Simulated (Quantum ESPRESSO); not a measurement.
## Quadrupole interaction in Sr₂NbGaO₆ (changed cell)

```xyz
10
Lattice="0.0000 3.9602 4.0802 3.9602 0.0000 4.0802 3.9602 3.9602 0.0000" Properties=species:S:1:pos:R:3 pbc="T T T"
Sr     1.9801     1.9801     2.0401
Sr     5.9403     5.9403     6.1203
Nb     0.0000     0.0000     0.0000
Ga     3.9602     3.9602     4.0802
O      1.9823     3.9602     4.0802
O      5.9381     3.9602     4.0802
O      3.9602     1.9823     4.0802
O      3.9602     5.9381     4.0802
O      3.9602     3.9602     2.0110
O      3.9602     3.9602     6.1494
```
The cell was made here from a computed Materials Project entry: strained by +2 % along the cube axis and by -1 % across it, atoms relaxed (PBE without dispersion, pw.x of a modified build of Quantum ESPRESSO, symmetry kept). The parent is Sr2NbGaO6 in Fm-3m; whether this form has been observed was not checked. Stability against distortions was not tested. The run has no spin polarisation.

Convention: |Vzz| is the largest principal value, η_Q = (Vxx − Vyy)/Vzz, |C_Q| = |eQVzz/h|. Cores are frozen. Against all-electron runs on small test molecules, this scheme's |Vzz| missed by −8 % on Ga, −2 to +6 % on O. Sr, Nb had no test against all-electron runs.

Quadrupole moments taken as inputs (sizes, barn, from the tables of PySCF and pymatgen): ⁸⁷Sr 0.305, ⁹³Nb 0.32, ⁶⁹Ga 0.171, ¹⁷O 0.0256.

### Question
What do the calculations give at each independent site (field gradients by the PAW reconstruction of the field gradient on a scalar-relativistic PBE ground state (Quantum ESPRESSO, JTH datasets), 22.5 Ha, k-mesh 5×5×5 through Γ)?

### Answer
```json
[
 {"site": "Sr (atoms 1, 2)", "site symmetry": "-4m2", "Vzz (10²¹ V/m²)": "0.36", "η_Q": "0.00", "∣C_Q∣ (MHz)": "2.68 (⁸⁷Sr)"},
 {"site": "Nb (atom 3)", "site symmetry": "4/mmm", "Vzz (10²¹ V/m²)": "2.48", "η_Q": "0.00", "∣C_Q∣ (MHz)": "19.2 (⁹³Nb)"},
 {"site": "Ga (atom 4)", "site symmetry": "4/mmm", "Vzz (10²¹ V/m²)": "3.86", "η_Q": "0.00", "∣C_Q∣ (MHz)": "16.0 (⁶⁹Ga)"},
 {"site": "O1 (atoms 5, 6, 7, 8)", "site symmetry": "m2m", "Vzz (10²¹ V/m²)": "3.52", "η_Q": "0.22", "∣C_Q∣ (MHz)": "2.18 (¹⁷O)"},
 {"site": "O2 (atoms 9, 10)", "site symmetry": "4mm", "Vzz (10²¹ V/m²)": "3.33", "η_Q": "0.00", "∣C_Q∣ (MHz)": "2.06 (¹⁷O)"}
]
```
